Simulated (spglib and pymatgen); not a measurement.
Simulated powder pattern, Cu Kα1, λ = 1.54056 Å (kinematic, ideal powder, no thermal factors, no anomalous dispersion; the 14 strongest lines at most, above 1 %, up to 2θ = 90°):

```json
[
 {"2θ (°)": "33.76", "I/Imax (%)": "40"},
 {"2θ (°)": "37.04", "I/Imax (%)": "48"},
 {"2θ (°)": "38.79", "I/Imax (%)": "39"},
 {"2θ (°)": "38.88", "I/Imax (%)": "100"},
 {"2θ (°)": "41.05", "I/Imax (%)": "90"},
 {"2θ (°)": "49.09", "I/Imax (%)": "15"},
 {"2θ (°)": "55.48", "I/Imax (%)": "19"},
 {"2θ (°)": "59.96", "I/Imax (%)": "46"},
 {"2θ (°)": "66.35", "I/Imax (%)": "8.7"},
 {"2θ (°)": "70.29", "I/Imax (%)": "12"},
 {"2θ (°)": "73.73", "I/Imax (%)": "31"},
 {"2θ (°)": "73.79", "I/Imax (%)": "13"},
 {"2θ (°)": "74.40", "I/Imax (%)": "11"},
 {"2θ (°)": "75.24", "I/Imax (%)": "12"}
]
```

Task: Pick the candidate that matches the pattern.
A) Y(TiGa2)2, I4/mmm (No. 139), a = b = 6.7273 Å, c = 5.4336 Å, α = β = γ = 90.00°
B) Ti4GaC3, P6₃/mmc (No. 194), a = b = 3.0832 Å, c = 23.1938 Å, α = β = 90.00°, γ = 120.00°
C) Zr(TiGa2)2, I4/mmm (No. 139), a = b = 6.5241 Å, c = 5.4431 Å, α = β = γ = 90.00°
D) Er(TiGa2)2, I4/mmm (No. 139), a = b = 6.6951 Å, c = 5.4152 Å, α = β = γ = 90.00°

Result: B, Ti4GaC3, P6₃/mmc (No. 194), a = b = 3.0832 Å, c = 23.1938 Å, α = β = 90.00°, γ = 120.00°

Other candidates: Er(TiGa2)2, DFT-relaxed, Materials Project mp-11435; Zr(TiGa2)2, DFT-relaxed, Materials Project mp-1025304; Y(TiGa2)2, DFT-relaxed, Materials Project mp-11445.

Structure: Materials Project mp-1217125, relaxed with DFT. Worked out with spglib and pymatgen to 0.01 Å.
